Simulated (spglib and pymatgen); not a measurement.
## TbSi₂Ni in Cmcm

Space group Cmcm (No. 63); a = 4.009 Å, b = 16.303 Å, c = 3.959 Å, α = β = γ = 90.00°

| atom | site | symmetry | x | y | z |
|---|---|---|---|---|---|
| Tb | 4c | m2m | 0.0000 | 0.1062 | 0.7500 |
| Si | 4c | m2m | 0.0000 | 0.2499 | 0.2500 |
| Si | 4c | m2m | 0.0000 | 0.5404 | 0.2500 |
| Ni | 4c | m2m | 0.0000 | 0.6786 | 0.2500 |

**Question.** How many optical modes are there at Γ, of which symmetry, and which show in IR and Raman spectra?

**Answer.** Point group mmm, 8 atoms in the primitive cell, 24 modes. Γ = 4Ag + 4B1g + 4B3g + 4B1u + 4B2u + 4B3u. Acoustic: B1u + B2u + B3u. IR active: 3B1u + 3B2u + 3B3u. Raman active: 4Ag + 4B1g + 4B3g. Silent: none. (Labels as in phonopy's character tables, standard setting.)

The structure is the DFT-relaxed one (GGA, GGA+U or r2SCAN) of Materials Project entry mp-4993. (spglib and pymatgen; tolerance 0.01 Å.)
